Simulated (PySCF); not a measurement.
Gas-phase reaction: 3 AlH + C3H8 ⇌ 3 AlCH3 + 2 H

Method: PySCF energies plus ideal-gas RRHO corrections (1 bar). † marks an energy on the PBE0/def2-TZVP geometry and frequencies; other levels use their own. Open shells (unrestricted): H (multiplicity 2); the rest are closed-shell singlets. B3LYP is the form with VWN-RPA correlation. AlCH3: computed as isolated molecules; such fragments, hydroxides, amides, oligomers or adducts are transient or little studied in the gas. The harmonic model lacks anharmonicity and excited electronic states, which grow with temperature; levels with a mode under 35 cm⁻¹ are left out. Internal rotation in C3H8 is treated as a harmonic vibration of one conformer, which makes the entropy rough.

ΔH° and ΔS° at 298 K: B3LYP/def2-TZVP† 341 kJ, 118 J/K; PBE/def2-SVP 315 kJ, 120 J/K; PBE/def2-TZVP† 302 kJ, 118 J/K.

Task: With the heat capacities included, give log10 K (1 bar) at 500, 600, 1200, 1400, 2500 K from B3LYP/def2-TZVP†, PBE/def2-SVP, PBE/def2-TZVP†.

Result: 
| T (K) | B3LYP/def2-TZVP† | PBE/def2-SVP | PBE/def2-TZVP† |
|---|---|---|---|
| 500 | -29.2 | -26.4 | -25.2 |
| 600 | -23.2 | -20.8 | -19.8 |
| 1200 | -7.8 | -6.5 | -6.1 |
| 1400 | -5.5 | -4.5 | -4.1 |
| 2500 | 0.3 | 1.0 | 1.1 |
